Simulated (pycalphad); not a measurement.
CALPHAD calculation (pycalphad, COST 507 light-alloy database (1999)), 1 atm. No gas phase is included, though pure Mg would boil below 1600 K. The database dates from 1999; later assessments differ in places, in temperatures and in the compounds included. Kinetics are ignored, which matters at the lower temperatures.

Molar enthalpy of Cu-60.47Mg (wt.%) in equilibrium (SER reference):

| T (K) | H (kJ/mol) | phases |
|---|---|---|
| 1600 | 44.47 | LIQUID |
| 1525 | 41.94 | LIQUID |
| 1450 | 39.41 | LIQUID |
| 1375 | 36.88 | LIQUID |
| 1300 | 34.35 | LIQUID |
| 1225 | 31.84 | LIQUID |
| 1150 | 29.33 | LIQUID |
| 1075 | 26.83 | LIQUID |
| 1000 | 24.34 | LIQUID |
| 925 | 21.85 | LIQUID |
| 850 | 19.42 | LIQUID |
| 825 | 18.64 | LIQUID |
| 800 | 17.87 | LIQUID |
| 775 | 15.55 | LIQUID + CUMG2 |
| 750 | 6.56 | CUMG2 + HCP_A3 |
| 725 | 5.83 | CUMG2 + HCP_A3 |
| 700 | 5.10 | CUMG2 + HCP_A3 |
| 625 | 2.96 | CUMG2 + HCP_A3 |
| 550 | 0.88 | CUMG2 + HCP_A3 |
| 475 | -1.16 | CUMG2 + HCP_A3 |
| 400 | -3.13 | CUMG2 + HCP_A3 |

Cooling from 800 K to 750 K, across the freezing range, releases 11.3 kJ/mol, or 352 J/g. The slope is 31 J/(mol K) in the liquid and 29 J/(mol K) just below the solidus, where it includes any heat of precipitation. Liquidus 792 K, solidus 760 K. Changes were sought between steps of 25 K, so a narrower field can be missed.

Database names, with the compositions (at.%) that they take in these runs: CUMG2: Mg 67 Cu 33. HCP_A3 is hcp.
